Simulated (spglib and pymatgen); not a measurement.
Simulated powder pattern, Co Kα, λ = 1.79026 Å (kinematic, ideal powder, no thermal factors, no anomalous dispersion; the 14 strongest lines at most, above 1 %, up to 2θ = 90°):

```tsv
2θ (°)	I/Imax (%)
20.91	65
22.41	25
30.84	100
36.64	45
43.37	17
48.62	71
50.79	25
62.39	25
64.25	28
76.30	17
77.91	17
82.94	11
86.09	11
86.73	8.8
```

Task: Pick the candidate that matches the pattern.
A. ZnRhF6, R-3, hexagonal axes (No. 148), a = b = 4.9847 Å, c = 13.6451 Å, α = β = 90.00°, γ = 120.00°
B. CdRhF6, R-3, hexagonal axes (No. 148), a = b = 5.1153 Å, c = 14.3505 Å, α = β = 90.00°, γ = 120.00°
C. K2RhF6, P-3m1 (No. 164), a = b = 5.6953 Å, c = 4.6070 Å, α = β = 90.00°, γ = 120.00°
D. Rb3RhF6, Fm-3m (No. 225), a = b = c = 9.1130 Å, α = β = γ = 90.00°

Result: C, K2RhF6, P-3m1 (No. 164), a = b = 5.6953 Å, c = 4.6070 Å, α = β = 90.00°, γ = 120.00°

Other candidates: ZnRhF6, DFT-relaxed, Materials Project mp-15637; Rb3RhF6, DFT-relaxed, Materials Project mp-1113824; CdRhF6, DFT-relaxed, Materials Project mp-15638.

Coordinates from mp-8018 of the Materials Project (computed, not measured). By spglib and pymatgen, symprec 0.01 Å.
